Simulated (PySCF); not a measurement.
Gas-phase reaction: 2 AlH2Cl + C2H2 (acetylene) → 2 Al + 2 CH2Cl + 2 H

Energies from PySCF (xtb for GFN2), thermal terms from the rigid-rotor harmonic-oscillator model, ideal gas at 1 bar. † marks an energy on the PBE0/def2-TZVP geometry and frequencies; other levels use their own. MP2 freezes the core. Open shells (unrestricted): Al (multiplicity 2, electronic degeneracy 6), CH2Cl (multiplicity 2), H (multiplicity 2); the rest are closed-shell singlets. GFN2 has no spin-polarisation term. Spin-orbit splitting is ignored; it lowers the true energy and changes the entropy of Al. AlH2Cl, CH2Cl: computed as isolated molecules; such fragments, hydroxides, amides, oligomers or adducts are transient or little studied in the gas. MP2 isn't extrapolated to the basis-set limit; its ΔH°(298 K) is 1318.7 kJ in def2-SVP and 1342.2 kJ in def2-TZVPP. The harmonic model lacks anharmonicity and excited electronic states, which grow with temperature; levels with a mode under 35 cm⁻¹ are left out.

| level | ΔE electronic, kJ | ΔH°(298 K), kJ | ΔS°(298 K), J/K | ΔG°(1600 K), kJ |
|---|---|---|---|---|
| GFN2-xTB | 2081 | 2069 | 354 | 1485 |
| HF/def2-TZVP† | 1080 | 1068 | 345 | 499 |
| MP2/def2-SVP† | 1331 | 1319 | 345 | 749 |
| PBE/def2-SVP | 1269 | 1256 | 349 | 681 |
| PBE/def2-TZVP† | 1253 | 1241 | 345 | 672 |
| PBE0/def2-QZVP† | 1258 | 1246 | 345 | 677 |
| PBE0/def2-TZVP | 1257 | 1245 | 345 | 676 |
| r2SCAN/def2-TZVP† | 1297 | 1285 | 345 | 716 |
| ωB97M-V/def2-TZVP† | 1345 | 1333 | 345 | 763 |
| ωB97X-V/def2-TZVP† | 1339 | 1327 | 345 | 757 |
ΔH° is lowest at HF/def2-TZVP† and highest at GFN2-xTB. No reference value is set beside these.
